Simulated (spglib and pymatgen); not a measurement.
Space group P6₂22 (No. 180); a = 4.6168 Å, b = 4.6168 Å, c = 6.6532 Å, α = 90.00°, β = 90.00°, γ = 120.00°

```csv
atom,site,symmetry,x,y,z
Si,6j,..2,0.3272,0.1636,0.1667
W,3d,222,0.5000,0.0000,0.5000
```

**Question.** Which reflections appear in the electron diffraction pattern down [111]?

**Answer.** one of each Friedel pair, out to 0.88 1/Å (kinematic intensities, thin crystal, no double diffraction; above 0.5 % of the strongest):

| hkl | g (1/Å) | d (Å) | I (%) |
|---|---|---|---|
| 1 -1 0 | 0.250 | 3.998 | 5.0 |
| 1 0 -1 | 0.292 | 3.427 | 22 |
| 0 1 -1 | 0.292 | 3.427 | 22 |
| 2 -1 -1 | 0.459 | 2.181 | 100 |
| 1 -2 1 | 0.459 | 2.181 | 100 |
| 2 -2 0 | 0.500 | 1.999 | 29 |
| 1 1 -2 | 0.527 | 1.897 | 75 |
| 3 -2 -1 | 0.679 | 1.474 | 8.3 |
| 2 -3 1 | 0.679 | 1.474 | 8.3 |
| 3 -1 -2 | 0.727 | 1.376 | 7.4 |
| 1 -3 2 | 0.727 | 1.376 | 7.4 |
| 3 -3 0 | 0.750 | 1.333 | 8.6 |
| 2 1 -3 | 0.801 | 1.249 | 2.0 |
| 1 2 -3 | 0.801 | 1.249 | 2.0 |
| 3 0 -3 | 0.875 | 1.142 | 6.0 |
| 0 3 -3 | 0.875 | 1.142 | 6.0 |

The structure is the DFT-relaxed one (GGA, GGA+U or r2SCAN) of Materials Project entry mp-8939. Worked out with spglib and pymatgen to 0.01 Å.
